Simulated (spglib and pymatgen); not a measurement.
Space group Fm-3m (No. 225); a = 10.6211 Å, b = 10.6211 Å, c = 10.6211 Å, α = 90.00°, β = 90.00°, γ = 90.00°

| atom | site | symmetry | x | y | z |
|---|---|---|---|---|---|
| Cs | 8c | -43m | 0.2500 | 0.2500 | 0.2500 |
| Li | 4b | m-3m | 0.5000 | 0.5000 | 0.5000 |
| Dy | 4a | m-3m | 0.0000 | 0.0000 | 0.0000 |
| Cl | 24e | 4m.m | 0.0000 | 0.0000 | 0.2493 |

Task: With the formal charges Cs +1, Li +1, Dy +3, Cl -1, give the electrostatic site potentials and the Ewald energy per formula unit.

Result: Ewald energy -72.00 eV per Cs2LiDyCl6 (-6947 kJ/mol). Potentials: Cs (8c) -7.30 V, Li (4b) -11.97 V, Dy (4a) -21.59 V, Cl (24e) 8.78 V (zero of potential: the cell average). This is the point-charge term alone, without repulsion, polarisation or covalency.

The structure is the DFT-relaxed one (GGA, GGA+U or r2SCAN) of Materials Project entry mp-1113018. By spglib and pymatgen, symprec 0.01 Å.
